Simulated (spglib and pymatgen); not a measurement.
```cif
data_Ca4O14V4
_chemical_formula_sum 'Ca4 V4 O14'
_space_group_name_H-M_alt 'P-1'
_space_group_IT_number 2
_space_group_name_Hall '-P 1'
_cell_length_a 6.67744
_cell_length_b 6.95985
_cell_length_c 7.03580
_cell_angle_alpha 85.816
_cell_angle_beta 63.848
_cell_angle_gamma 82.725
loop_
_space_group_symop_operation_xyz
  'x, y, z'
  '-x, -y, -z'
loop_
_atom_site_label
_atom_site_type_symbol
_atom_site_symmetry_multiplicity
_atom_site_Wyckoff_symbol
_atom_site_fract_x
_atom_site_fract_y
_atom_site_fract_z
_atom_site_occupancy
Ca1 Ca 2 i 0.26410 0.55240 0.26250 1
Ca2 Ca 2 i 0.25640 0.15910 0.67020 1
V1 V 2 i 0.27520 0.05140 0.15480 1
V2 V 2 i 0.80240 0.33310 0.23360 1
O1 O 2 i 0.24610 0.21480 0.32940 1
O2 O 2 i 0.64030 0.17980 0.42220 1
O3 O 2 i 0.65520 0.44640 0.10320 1
O4 O 2 i 0.11070 0.87020 0.26210 1
O5 O 2 i 0.04890 0.19980 0.06300 1
O6 O 2 i 0.46250 0.09650 0.86980 1
O7 O 2 i 0.13580 0.49390 0.63920 1
```

Q: Treat the ions as point charges Ca +2, V +5, O -2: what are the Madelung potentials and the lattice sum per formula unit?

A: Ewald energy -494.30 eV per Ca2V2O7 (-47693 kJ/mol). Potentials: Ca (2i at 0.264, 0.552, 0.263) -23.40 V, Ca (2i at 0.256, 0.159, 0.670) -24.05 V, V (2i at 0.275, 0.051, 0.155) -52.25 V, V (2i at 0.802, 0.333, 0.234) -52.58 V, O (2i at 0.246, 0.215, 0.329) 24.68 V, O (2i at 0.640, 0.180, 0.422) 24.89 V, O (2i at 0.655, 0.446, 0.103) 25.84 V, O (2i at 0.111, 0.870, 0.262) 25.42 V, O (2i at 0.049, 0.200, 0.063) 29.83 V, O (2i at 0.463, 0.097, 0.870) 29.53 V, O (2i at 0.136, 0.494, 0.639) 24.60 V (zero of potential: the cell average). This is the point-charge term alone, without repulsion, polarisation or covalency.

Coordinates from mp-27614 of the Materials Project (computed, not measured). Worked out with spglib and pymatgen to 0.01 Å.
